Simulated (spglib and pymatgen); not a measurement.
Space group I4/mcm (No. 140); a = b = 5.544 Å, c = 10.510 Å, α = β = γ = 90.00°

```
atom  site  symmetry       x       y       z
----  ----  --------  ------  ------  ------
Ca      4a       422  0.0000  0.0000  0.2500
Pd      4d      m.mm  0.0000  0.5000  0.0000
F      16l       ..m  0.1763  0.3237  0.1363
```

Task: Expand the sites to the full conventional cell.

Result: 24 atoms, in fractional coordinates:

```csv
atom,x,y,z
Ca,0.0000,0.0000,0.2500
Ca,0.0000,0.0000,0.7500
Ca,0.5000,0.5000,0.2500
Ca,0.5000,0.5000,0.7500
Pd,0.0000,0.5000,0.0000
Pd,0.0000,0.5000,0.5000
Pd,0.5000,0.0000,0.0000
Pd,0.5000,0.0000,0.5000
F,0.1763,0.3237,0.1363
F,0.1763,0.3237,0.8637
F,0.1763,0.6763,0.3637
F,0.1763,0.6763,0.6363
F,0.3237,0.1763,0.3637
F,0.3237,0.1763,0.6363
F,0.3237,0.8237,0.1363
F,0.3237,0.8237,0.8637
F,0.6763,0.1763,0.1363
F,0.6763,0.1763,0.8637
F,0.6763,0.8237,0.3637
F,0.6763,0.8237,0.6363
F,0.8237,0.3237,0.3637
F,0.8237,0.3237,0.6363
F,0.8237,0.6763,0.1363
F,0.8237,0.6763,0.8637
```

The structure is the DFT-relaxed one (GGA, GGA+U or r2SCAN) of Materials Project entry mp-8161. (spglib and pymatgen; tolerance 0.01 Å.)
